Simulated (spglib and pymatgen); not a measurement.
## Cs₃Zr₂I₉ in P6₃/mmc

Space group P6₃/mmc (No. 194); a = b = 8.4453 Å, c = 20.2906 Å, α = β = 90.00°, γ = 120.00°

| atom | site | symmetry | x | y | z |
|---|---|---|---|---|---|
| Cs | 4f | 3m. | 0.3333 | 0.6667 | 0.0669 |
| Cs | 2b | -6m2 | 0.0000 | 0.0000 | 0.2500 |
| Zr | 4f | 3m. | 0.6667 | 0.3333 | 0.1716 |
| I | 12k | .m. | 0.3399 | 0.1700 | 0.0904 |
| I | 6h | mm2 | 0.0063 | 0.5032 | 0.2500 |

In the conventional cell, repeated periodically, the Cs atom at (0.0000, 0.0000, 0.2500) of the first cell is replaced by Sc; no atom relaxes.

**Question.** Give the symmetry of the changed crystal and its independent sites.

**Answer.** Hexagonal, point group -6m2 (order 12, from 24), Pearson symbol hP28. Sites in one of the equivalent settings:

Space group P-6m2 (No. 187); a = b = 8.4453 Å, c = 20.2906 Å, α = β = 90.00°, γ = 120.00°

| atom | site | symmetry | x | y | z |
|---|---|---|---|---|---|
| Cs | 2i | 3m. | 0.6667 | 0.3333 | 0.3169 |
| Cs | 2h | 3m. | 0.3333 | 0.6667 | 0.1831 |
| Cs | 1b | -6m2 | 0.0000 | 0.0000 | 0.5000 |
| Sc | 1a | -6m2 | 0.0000 | 0.0000 | 0.0000 |
| Zr | 2h | 3m. | 0.3333 | 0.6667 | 0.4216 |
| Zr | 2i | 3m. | 0.6667 | 0.3333 | 0.0784 |
| I | 6n | .m. | 0.1700 | 0.3399 | 0.3404 |
| I | 6n | .m. | 0.3399 | 0.1700 | 0.1596 |
| I | 3k | mm2 | 0.5032 | 0.0063 | 0.5000 |
| I | 3j | mm2 | 0.0063 | 0.5032 | 0.0000 |

Structure: Materials Project mp-540822, relaxed with DFT. Worked out with spglib and pymatgen to 0.01 Å.
